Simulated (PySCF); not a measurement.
Gas-phase reaction: 4 SiH + CH₃C(CH₃)₂CH₃ ⇌ 3 CH₃SiH + H₃SiCCH

Energies from PySCF (xtb for GFN2), thermal terms from the rigid-rotor harmonic-oscillator model, ideal gas at 1 bar. † marks an energy on the PBE0/def2-TZVP geometry and frequencies; other levels use their own. CCSD(T) freezes the core. 6-31G* has spherical d functions here. Open shells (unrestricted): SiH (multiplicity 2, electronic degeneracy 4); the rest are closed-shell singlets. GFN2 has no spin-polarisation term. Spin-orbit splitting is ignored; it lowers the true energy and changes the entropy of SiH. B3LYP is the form with VWN-RPA correlation. CH₃SiH: computed as isolated molecules; such fragments, hydroxides, amides, oligomers or adducts are transient or little studied in the gas. CCSD(T) isn't extrapolated to the basis-set limit. The harmonic model lacks anharmonicity and excited electronic states, which grow with temperature; levels with a mode under 35 cm⁻¹ are left out. Internal rotation in CH₃C(CH₃)₂CH₃, CH₃SiH is treated as a harmonic vibration of one conformer, which makes the entropy rough.

ΔH° and ΔS° at 298 K: B3LYP/6-31G* -384 kJ, -53 J/K; B3LYP/def2-TZVP† -449 kJ, -47 J/K; BLYP/def2-TZVP† -465 kJ, -47 J/K; CCSD(T)/def2-SVP† -352 kJ, -47 J/K; GFN2-xTB -466 kJ, -54 J/K.

### Question
With the heat capacities included, give log10 K (1 bar) at 500, 600, 800, 1000, 2000 K from B3LYP/6-31G*, B3LYP/def2-TZVP†, BLYP/def2-TZVP†, CCSD(T)/def2-SVP†, GFN2-xTB.

### Answer
```tsv
T (K)	B3LYP/6-31G*	B3LYP/def2-TZVP†	BLYP/def2-TZVP†	CCSD(T)/def2-SVP†	GFN2-xTB
500	37.5	44.6	46.2	34.4	46.0
600	30.9	36.8	38.2	28.4	37.9
800	22.6	27.2	28.2	20.8	27.9
1000	17.7	21.4	22.2	16.4	21.9
2000	8.0	10.0	10.5	7.5	10.0
```
